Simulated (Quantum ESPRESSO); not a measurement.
A zone-centre phonon calculation of BaF₂ (Fm-3m, 3 atoms in the cell) with Quantum ESPRESSO.

Method: PBE, PSlibrary ultrasoft (PBE, semicore) pseudopotentials (plane waves; Quantum ESPRESSO).

```
BaF2
1.0
   -3.09070     0.00000     3.09070
    0.00000     3.09070     3.09070
   -3.09070     3.09070     0.00000
Ba F
1 2
Cartesian
  0.00000   0.00000   0.00000
 -1.54535   1.54535   1.54535
 -4.63605   4.63605   4.63605
```

Reference input (self-consistent single point, DFT, PBE, plane waves, PSlibrary ultrasoft (PBE, semicore) pseudopotentials): ecutwfc = 55 Ry; ecutrho = 330 Ry; occupations = smearing; smearing = fd; degauss = 0.000734986 Ry; potentials = {Ba: Ba.pbe-spn-rrkjus_psl.1.0.0.UPF, F: F.pbe-n-rrkjus_psl.1.0.0.UPF}; K_POINTS = automatic 3 3 3 0 0 0; conv_thr = 1e-11 Ry; mixing_beta = 0.4. This run's input differs from it in these lines:

```diff
@@ -15,8 +15,7 @@
    ecutrho = 330,
-   occupations = 'smearing',
-   smearing = 'fd',
-   degauss = 0.000734986,
+   occupations = 'fixed',
+   nbnd = 20,
 /
 &electrons
-   conv_thr = 1.0e-11,
+   conv_thr = 7.3e-09,
    mixing_beta = 0.4,
```

Step 2 (ph.x):

```fortran
phonons at the zone centre
&inputph
   prefix = 'pwscf',
   outdir = './work',
   tr2_ph = 1.0d-14,
   fildyn = 'dyn.G',
   epsil = .true.,
/
0.0 0.0 0.0
```

Step 3 (dynmat.x):

```fortran
&input
   fildyn = 'dyn.G',
   asr = 'simple',
/
```

Output (repeated stretches shortened):

Output of step 1:

```
     Self-consistent Calculation

     iteration #  1     ecut=    55.00 Ry     beta= 0.40

     total energy              =    -160.59674586 Ry
     estimated scf accuracy    <       0.42869000 Ry

     iteration #  2     ecut=    55.00 Ry     beta= 0.40

     total energy              =    -160.69493396 Ry
     estimated scf accuracy    <       0.03484574 Ry

     iteration #  3     ecut=    55.00 Ry     beta= 0.40

     total energy              =    -160.69951810 Ry
     estimated scf accuracy    <       0.00822721 Ry

   [... 4 blocks of this kind left out ...]

     iteration #  8     ecut=    55.00 Ry     beta= 0.40

     total energy              =    -160.69988287 Ry
     estimated scf accuracy    <       0.00000001 Ry

     iteration #  9     ecut=    55.00 Ry     beta= 0.40
     End of self-consistent calculation

     highest occupied, lowest unoccupied level (ev):     3.1807   10.0822

!    total energy              =    -160.69988287 Ry
     estimated scf accuracy    <          6.1E-09 Ry

     convergence has been achieved in   9 iterations

     Forces acting on atoms (cartesian axes, Ry/au):

     atom    1 type  1   force =     0.00000000    0.00000000    0.00000000
   [... zero for the other atoms too ...]

     Total force =     0.000000     Total SCF correction =     0.000000

          total   stress  (Ry/bohr**3)                   (kbar)     P=       20.47
   0.00013912  -0.00000000  -0.00000000           20.47       -0.00       -0.00
  -0.00000000   0.00013912   0.00000000           -0.00       20.47        0.00
  -0.00000000   0.00000000   0.00013912           -0.00        0.00       20.47

   JOB DONE.
```

Output of step 2:

```
     Reading xml data from directory:

     ./work/pwscf.save/
     file Ba.pbe-spn-rrkjus_psl.1.0.0.UPF: wavefunction(s)  5S 6S renormalized
     file F.pbe-n-rrkjus_psl.1.0.0.UPF: wavefunction(s)  2S renormalized

     G-vector sticks info
     --------------------
     sticks:   dense  smooth     PW     G-vecs:    dense   smooth      PW
     Sum        1555    1039    301                40533    22123    3383

     Reading collected, re-writing distributed wavefunctions in ./work/

     Number and degeneracy of irreps per q-point
       N         xq(1)         xq(2)         xq(3)   N irreps
       1   0.000000000   0.000000000   0.000000000       3
        3   3   3

     Calculation of q =    0.0000000   0.0000000   0.0000000

     phonons at the zone centre

   [... lines left out ...]
     Using radial grid of 1105 points,  4 beta functions with:
     Q(r) pseudized with 0 coefficients

     Mode symmetry, O_h (m-3m)  point group:

     Electric field:
     Dielectric constant
     Born effective charges as d Force / d E

     Atomic displacements:
     There are    3 irreducible representations

     Representation     1      3 modes -  To be done

     Representation     2      3 modes -  To be done

     Representation     3      3 modes -  To be done

     Alpha used in Ewald sum =   2.8000
     Electric Fields Calculation

      iter #   1   av.it.:   5.9
      thresh= 1.000E-02 alpha_mix =  0.700 |ddv_scf|^2 =  2.546E-08

      iter #   2   av.it.:  12.0
      thresh= 1.596E-05 alpha_mix =  0.700 |ddv_scf|^2 =  1.915E-08

   [... 4 blocks of this kind left out ...]

      iter #   7   av.it.:  11.0
      thresh= 3.039E-08 alpha_mix =  0.700 |ddv_scf|^2 =  2.526E-15

     End of electric fields calculation
          Dielectric constant in cartesian axis

          (       2.362584800      -0.000000000      -0.000000000 )
          (      -0.000000000       2.362584800       0.000000000 )
          (      -0.000000000       0.000000000       2.362584800 )

          Effective charges (d Force / dE) in cartesian axis without acoustic sum rule applied (asr)

           atom    1  Ba    Mean Z*:        2.58848
      Ex  (        2.58848       -0.00000        0.00000 )
      Ey  (        0.00000        2.58848        0.00000 )
      Ez  (       -0.00000        0.00000        2.58848 )
           atom    2  F     Mean Z*:       -1.30449
      Ex  (       -1.30449       -0.00000       -0.00000 )
      Ey  (       -0.00000       -1.30449        0.00000 )
      Ez  (       -0.00000        0.00000       -1.30449 )
           atom    3  F     Mean Z*:       -1.30449
   [... lines left out ...]
     freq (    7) =       7.417543 [THz] =     247.422618 [cm-1]
     freq (    8) =       7.417543 [THz] =     247.422618 [cm-1]
     freq (    9) =       7.417543 [THz] =     247.422618 [cm-1]
 **************************************************************************

     Mode symmetry, O_h (m-3m)  point group:

     freq (   1-   3) =          7.4  [cm-1]   --> T_1u G_15  G_4- I
     freq (   4-   6) =        184.9  [cm-1]   --> T_1u G_15  G_4- I
     freq (   7-   9) =        247.4  [cm-1]   --> T_2g G_25' G_5+ R
   JOB DONE.
```

Output of step 3:

```
     diagonalizing the dynamical matrix ...

 q =      0.00000000     0.00000000     0.00000000
 **************************************************************************
     freq (    1) =      -0.000000 [THz] =      -0.000003 [cm-1]
 ( -0.435602   0.000000    -0.049058   0.000000    -0.375736   0.000000   )
 ( -0.435602   0.000000    -0.049058   0.000000    -0.375736   0.000000   )
 ( -0.435602   0.000000    -0.049058   0.000000    -0.375736   0.000000   )
     freq (    2) =      -0.000000 [THz] =      -0.000002 [cm-1]
 (  0.375308   0.000000     0.023056   0.000000    -0.438116   0.000000   )
 (  0.375308   0.000000     0.023056   0.000000    -0.438116   0.000000   )
 (  0.375308   0.000000     0.023056   0.000000    -0.438116   0.000000   )
     freq (    3) =       0.000000 [THz] =       0.000002 [cm-1]
 (  0.052232   0.000000    -0.574800   0.000000     0.014495   0.000000   )
 (  0.052232   0.000000    -0.574800   0.000000     0.014495   0.000000   )
 (  0.052232   0.000000    -0.574800   0.000000     0.014495   0.000000   )
     Polarizability (A^3 units)
     multiply by 0.687666 for Clausius-Mossotti correction
         6.402568   -0.000000   -0.000000
        -0.000000    6.402568    0.000000
        -0.000000    0.000000    6.402568

     IR activities are in (D/A)^2/amu units

# mode   [cm-1]    [THz]      IR
    1     -0.00   -0.0000    0.0000
    2     -0.00   -0.0000    0.0000
    3      0.00    0.0000    0.0000
   [... 6 lines left out ...]

   JOB DONE.
[THz] =     247.197534 [cm-1]
 ( -0.000000   0.000000    -0.000000   0.000000    -0.000000   0.000000   )
 ( -0.695559   0.000000    -0.127270   0.000000     0.000000   0.000000   )
 (  0.695559   0.000000     0.127270   0.000000     0.000000   0.000000   )
     freq (    8) =       7.410796 [THz] =     247.197534 [cm-1]
 (  0.000000   0.000000     0.000000   0.000000     0.000000   0.000000   )
 ( -0.127270   0.000000     0.695559   0.000000    -0.000000   0.000000   )
 (  0.127270   0.000000    -0.695559   0.000000     0.000000   0.000000   )
     freq (    9) =       7.410796 [THz] =     247.197534 [cm-1]
 (  0.000000   0.000000     0.000000   0.000000    -0.000000   0.000000   )
 (  0.000000   0.000000     0.000000   0.000000    -0.707107   0.000000   )
 ( -0.000000   0.000000    -0.000000   0.000000     0.707107   0.000000   )
 **************************************************************************
```

The run converged in 9 iterations. 

Summary of the result:
| Item | Result |
|---|---|
| Free energy E − TS | -2186.4333 eV |
| Top of the valence band (on the code's own zero) | 3.18 eV |
| Gap on the k-point mesh | 6.90 eV |
| Pressure | 2.05 GPa |
| Zone-centre frequencies (cm⁻¹; negative means imaginary) | 0, 0, 0, 185, 185, 185, 247, 247, 247 |
| ε∞ at this k-point mesh, which may be far from converged in small-gap cells (xx, yy, zz) | 2.36, 2.36, 2.36 |
| Born charges at this mesh (mean of the diagonal, e) | Ba 2.60, F -1.30, F -1.30 |

The starting cell has typed, rounded lattice constants, without a prior relaxation at this level. Its lattice was rescaled by up to half a per cent. The frequencies listed for the zone centre hold no LO-TO term.
